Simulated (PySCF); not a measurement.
Gas-phase reaction: 4 (CH₃)₃SiH + Cl₂ → 4 (CH₃)₂SiH₂ + C₄H₆ (butadiene) + 2 HCl

Method: PySCF energies plus ideal-gas RRHO corrections (1 bar). † marks an energy on the PBE0/def2-TZVP geometry and frequencies; other levels use their own. MP2 freezes the core. 6-31G* has spherical d functions here. All species are closed-shell singlets. MP2 isn't extrapolated to the basis-set limit.

| level | ΔH°(298 K), kJ |
|---|---|
| BLYP/def2-TZVP† | 117 |
| HF/6-31G* | 118 |
| MP2/def2-SVP† | … |
| MP2/def2-TZVPP† | … |
| PBE0/def2-SVP† | 172 |
| PBE0/def2-TZVP | … |

Question: Some entries are withheld; supply them.

Answer: 
- MP2/def2-SVP†, ΔH°(298 K), kJ: 131
- MP2/def2-TZVPP†, ΔH°(298 K), kJ: 179
- PBE0/def2-TZVP, ΔH°(298 K), kJ: 193
